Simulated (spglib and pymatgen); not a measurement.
## LaInPt in P-62m

Space group P-62m (No. 189); a = b = 7.7209 Å, c = 4.1845 Å, α = β = 90.00°, γ = 120.00°

| atom | site | symmetry | x | y | z |
|---|---|---|---|---|---|
| La | 3g | m2m | 0.4140 | 0.4140 | 0.5000 |
| In | 3f | m2m | 0.0000 | 0.2449 | 0.0000 |
| Pt | 2c | -6.. | 0.3333 | 0.6667 | 0.0000 |
| Pt | 1b | -62m | 0.0000 | 0.0000 | 0.5000 |

In the conventional cell, repeated periodically, the In atom at (0.0000, 0.2449, 0.0000) of the first cell is replaced by Sc; no atom relaxes.

### Question
Which space group has the crystal after this change?

### Answer
Orthorhombic, point group mm2 (order 4, from 12), Pearson symbol oS18. Sites in one of the equivalent settings:

Space group Amm2 (No. 38); a = 4.1845 Å, b = 13.3731 Å, c = 7.7209 Å, α = 90.00°, β = 90.00°, γ = 90.00°

```
atom  site  symmetry       x       y       z
----  ----  --------  ------  ------  ------
La      4e       m..  0.5000  0.2070  0.2070
La      2b       mm2  0.5000  0.5000  0.0860
In      4d       m..  0.0000  0.3775  0.3775
Sc      2a       mm2  0.0000  0.0000  0.2449
Pt      4d       m..  0.0000  0.3333  0.0000
Pt      2b       mm2  0.5000  0.5000  0.5000
```

Coordinates from mp-20451 of the Materials Project (computed, not measured). Analysis: spglib and pymatgen, 0.01 Å.
